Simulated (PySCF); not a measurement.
Gas-phase reaction: CSe₂ + 6 O ⇌ 2 SeO₂ + CO₂

Method: PySCF energies plus ideal-gas RRHO corrections (1 bar). † marks an energy on the PBE0/def2-TZVP geometry and frequencies; other levels use their own. Open shells (unrestricted): O (multiplicity 3); the rest are closed-shell singlets. Spin-orbit splitting is ignored; it lowers the true energy and changes the entropy of O. B3LYP is the form with VWN-RPA correlation. Se: all electrons, no relativistic terms.

B3LYP/def2-TZVP† gives ΔH°(298 K) = -2287 kJ.

Task: What do M06-2X/def2-TZVP†, ωB97X-V/def2-TZVP†, PBE/def2-SVP give?

Result: M06-2X/def2-TZVP†: -2261 kJ; ωB97X-V/def2-TZVP†: -2325 kJ; PBE/def2-SVP: -2552 kJ. For scale, ΔH°(298 K) is -2287 kJ at this level, -2316 kJ at ωB97M-V/def2-TZVP†, and runs from -4513 to -719 kJ over the 20 levels computed.
